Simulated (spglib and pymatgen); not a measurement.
**CaDyAl4 structure problem**

```cif
data_Al16Ca4Dy4
_chemical_formula_sum 'Ca4 Dy4 Al16'
_space_group_name_H-M_alt 'F-43m'
_space_group_IT_number 216
_space_group_name_Hall 'F -4 2 3'
_cell_length_a 7.91973
_cell_length_b 7.91973
_cell_length_c 7.91973
_cell_angle_alpha 90.000
_cell_angle_beta 90.000
_cell_angle_gamma 90.000
loop_
_atom_site_label
_atom_site_type_symbol
_atom_site_symmetry_multiplicity
_atom_site_Wyckoff_symbol
_atom_site_fract_x
_atom_site_fract_y
_atom_site_fract_z
_atom_site_occupancy
Ca1 Ca 4 d 0.75000 0.75000 0.75000 1
Dy1 Dy 4 a 0.00000 0.00000 0.00000 1
Al1 Al 16 e 0.37465 0.37465 0.37465 1
```

### Question
Which lines does a powder of this crystal give with Mo Kα radiation (λ = 0.71073 Å)?

### Answer
Simulated powder pattern, Mo Kα, λ = 0.71073 Å (kinematic, ideal powder, no thermal factors, no anomalous dispersion; the 30 strongest lines at most, above 1 %, up to 2θ = 45°):

```
2θ (°)  I/Imax (%)          hkl
------  ----------  -----------
8.91            50        (111)
10.30           25        (200)
14.58           68        (220)
17.12          100        (311)
17.88           17        (222)
20.68          3.0        (400)
22.56           16        (331)
23.15           14        (420)
25.40           29        (422)
26.97           37  (511)+(333)
29.41           22        (440)
30.79           13        (531)
31.24          7.5  (442)+(600)
32.97           13        (620)
34.22           13        (533)
34.63          7.4        (622)
37.38          6.9  (551)+(711)
37.76          3.3        (640)
39.24           15        (642)
40.32           22  (731)+(553)
42.07          3.2        (800)
43.10          2.1        (733)
43.43          4.2  (644)+(820)
44.76          7.0  (822)+(660)
```

The structure is the DFT-relaxed one (GGA, GGA+U or r2SCAN) of Materials Project entry mp-1227230. (spglib and pymatgen; tolerance 0.01 Å.)
